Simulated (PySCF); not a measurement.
Gas-phase reaction: 4 AlH₂Cl ⇌ 2 AlH₃ + 2 AlCl₂ + H₂

Method: PySCF energies plus ideal-gas RRHO corrections (1 bar). † marks an energy on the PBE0/def2-TZVP geometry and frequencies. Open shells (unrestricted): AlCl₂ (multiplicity 2); the rest are closed-shell singlets. B3LYP is the form with VWN-RPA correlation. AlH₂Cl, AlH₃: computed as isolated molecules; such fragments, hydroxides, amides, oligomers or adducts are transient or little studied in the gas.

HF/def2-TZVP† gives ΔH°(298 K) = 228 kJ.

Problem. What do PBE/def2-TZVP†, B3LYP/def2-TZVP†, M06-2X/def2-TZVP† give?

Solution. PBE/def2-TZVP†: 248 kJ; B3LYP/def2-TZVP†: 266 kJ; M06-2X/def2-TZVP†: 252 kJ. For scale, ΔH°(298 K) is 228 kJ at this level, 295 kJ at ωB97M-V/def2-TZVP†, and runs from 228 to 451 kJ over the 20 levels computed.
